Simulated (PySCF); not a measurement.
Gas-phase reaction: 3 SiHCl2 + Si2H5 ⇌ 4 SiH2Cl + SiCl2

Computed with PySCF (xtb for GFN2) and rigid-rotor harmonic-oscillator thermochemistry at 1 bar. † marks an energy on the PBE0/def2-TZVP geometry and frequencies; other levels use their own. Open shells (unrestricted): SiHCl2 (multiplicity 2), Si2H5 (multiplicity 2), SiH2Cl (multiplicity 2); the rest are closed-shell singlets. GFN2 has no spin-polarisation term. B3LYP is the form with VWN-RPA correlation. SiHCl2, Si2H5, SiH2Cl: computed as isolated molecules; such fragments, hydroxides, amides, oligomers or adducts are transient or little studied in the gas. The harmonic model lacks anharmonicity and excited electronic states, which grow with temperature; levels with a mode under 35 cm⁻¹ are left out. Internal rotation in Si2H5 is treated as a harmonic vibration of one conformer, which makes the entropy rough.

ΔH° and ΔS° at 298 K: B3LYP/def2-TZVP† 143 kJ, 149 J/K; BLYP/def2-TZVP† 129 kJ, 149 J/K; GFN2-xTB 98 kJ, 144 J/K.

With the heat capacities included, give log10 K (1 bar) at 500, 600, 1200, 1600, 1800 K from B3LYP/def2-TZVP†, BLYP/def2-TZVP†, GFN2-xTB.


```tsv
T (K)	B3LYP/def2-TZVP†	BLYP/def2-TZVP†	GFN2-xTB
500	-7.2	-5.8	-2.8
600	-4.8	-3.6	-1.1
1200	1.1	1.7	2.9
1600	2.5	2.9	3.7
1800	2.9	3.3	4.0
```
